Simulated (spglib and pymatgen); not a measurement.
RbEuSiS$_{4}$ in P2₁2₁2₁

Space group P2₁2₁2₁ (No. 19); a = 6.4916 Å, b = 6.6706 Å, c = 17.2433 Å, α = 90.00°, β = 90.00°, γ = 90.00°

```
atom  site  symmetry       x       y       z
----  ----  --------  ------  ------  ------
Rb      4a         1  0.4849  0.0047  0.4671
Eu      4a         1  0.2913  0.0200  0.7261
Si      4a         1  0.7102  0.0121  0.1626
S       4a         1  0.0756  0.7465  0.3595
S       4a         1  0.1057  0.2516  0.3528
S       4a         1  0.4540  0.0089  0.0885
S       4a         1  0.6174  0.0559  0.2794
```

Generate every atomic position in the conventional cell.

28 atoms, in fractional coordinates:

| atom | x | y | z |
|---|---|---|---|
| Rb | 0.0151 | 0.9953 | 0.9671 |
| Rb | 0.4849 | 0.0047 | 0.4671 |
| Rb | 0.5151 | 0.5047 | 0.0329 |
| Rb | 0.9849 | 0.4953 | 0.5329 |
| Eu | 0.2087 | 0.9800 | 0.2261 |
| Eu | 0.2913 | 0.0200 | 0.7261 |
| Eu | 0.7087 | 0.5200 | 0.7739 |
| Eu | 0.7913 | 0.4800 | 0.2739 |
| Si | 0.2102 | 0.4879 | 0.8374 |
| Si | 0.2898 | 0.5121 | 0.3374 |
| Si | 0.7102 | 0.0121 | 0.1626 |
| Si | 0.7898 | 0.9879 | 0.6626 |
| S | 0.0756 | 0.7465 | 0.3595 |
| S | 0.4244 | 0.2535 | 0.8595 |
| S | 0.5756 | 0.7535 | 0.6405 |
| S | 0.9244 | 0.2465 | 0.1405 |
| S | 0.1057 | 0.2516 | 0.3528 |
| S | 0.3943 | 0.7484 | 0.8528 |
| S | 0.6057 | 0.2484 | 0.6472 |
| S | 0.8943 | 0.7516 | 0.1472 |
| S | 0.0460 | 0.9911 | 0.5885 |
| S | 0.4540 | 0.0089 | 0.0885 |
| S | 0.5460 | 0.5089 | 0.4115 |
| S | 0.9540 | 0.4911 | 0.9115 |
| S | 0.1174 | 0.4441 | 0.7206 |
| S | 0.3826 | 0.5559 | 0.2206 |
| S | 0.6174 | 0.0559 | 0.2794 |
| S | 0.8826 | 0.9441 | 0.7794 |

Coordinates from mp-607479 of the Materials Project (computed, not measured). Analysis: spglib and pymatgen, 0.01 Å.
